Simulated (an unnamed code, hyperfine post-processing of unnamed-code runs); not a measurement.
# Li2VOF3: isotropic lines and sites in a paramagnetic 7Li spectrum

Calculated values: DFT, PBEsol+U, plane-wave PAW, default files (PAW set soft_2), collinear spin, scalar-relativistic (unnamed code), contact and point-dipole shifts scaled to 320 K with Θ = 0 K (a pure Curie law); spin-only moments, above the ordering temperature.

```
V F O Li
1.0
     5.14574   -3.03778    0.00000
     5.14574    3.03778    0.00000
    -3.37788    0.00000    4.92527
V F O Li
2 6 2 4
Direct
  0.00000 0.50000 0.50000
  0.50000 0.00000 0.50000
  0.77848 0.25253 0.25798
  0.25253 0.77848 0.25798
  0.74747 0.22152 0.74202
  0.22152 0.74747 0.74202
  0.24642 0.24642 0.25573
  0.75358 0.75358 0.74427
  0.24480 0.24480 0.69496
  0.75520 0.75520 0.30504
  0.62598 0.62598 0.90798
  0.37402 0.37402 0.09202
  0.00000 0.00000 0.00000
  0.00000 0.00000 0.50000
```

7Li MAS at 7.05 T (116.7 MHz), 62.5 kHz, 320 K; contact and dipolar shift alone, no orbital or quadrupolar part; lines under 1.5 % of the strongest are left out. Lines of the NMR spectrum (strongest = 100):

```csv
position (ppm),intensity
-753.4,7.6
-401.1,7.2
-371.1,2.0
-217.7,36
134.6,37
164.6,100
318.1,6.1
670.3,5.7
700.3,1.8
853.8,1.6
1206.1,1.5
```

**Question.** Which lines are isotropic ones rather than spinning sidebands, and which Li atoms give them?

Sidebands are spaced by 536 ppm (the spinning rate over the resonance of 116.7 MHz). An isotropic line need not be the tallest: it is the area-weighted centre of its own family of sidebands, and the one that stays put when the rate is changed. Isotropic shifts: 165 ppm for atom 11 and the 1 atom equivalent to it (6 V through links of 120 to 125° (6)), reduced anisotropy 267 ppm; 135 ppm for atom 13 (4 V through links of 93 to 97° (8)), reduced anisotropy 772 ppm; -218 ppm for atom 14 (4 V through links of 93 to 96° (8)), reduced anisotropy 797 ppm. The families' total areas stand as 2:1:1; where areas are equal the match rests on the calculation.

Wall times in the study that this comes from, which may hold more runs than are used here (unnamed code, Li2VOF3, 14 atoms), all on 4 threads of Arm Neoverse V2, shared host:

| run | level | k-mesh | cutoff | runs | wall time |
| --- | --- | --- | --- | --- | --- |
| relaxation of atoms and fields at the nuclei | PBEsol+U, spin-polarised | 4×4×4 | 420 eV | 1 | 37 s |
| SCF and fields at the nuclei | PBEsol+U, spin-polarised | 5×5×5 | 420 eV | 2 | 29 to 44 s each |
| SCF and fields at the nuclei | r2SCAN, spin-polarised | 5×5×5 | 500 eV | 1 | 52 s |
| SCF and fields at the nuclei | PBEsol, spin-polarised | 5×5×5 | 420 eV | 1 | 16 s |
| SCF and fields at the nuclei (altered settings) | PBEsol+U, spin-polarised | 5×5×5 | 420 eV | 2 | 30 to 51 s each |

[Logs are printed without paths, hosts, clocks, repeated set-up lines and the standing remarks that a program may print on its own settings, such as how far it seeks lower states.]

[Hosts, paths, dates, database ids (printed as entryN), source tags and the programs' standing remarks are cut or masked in the printed files.]
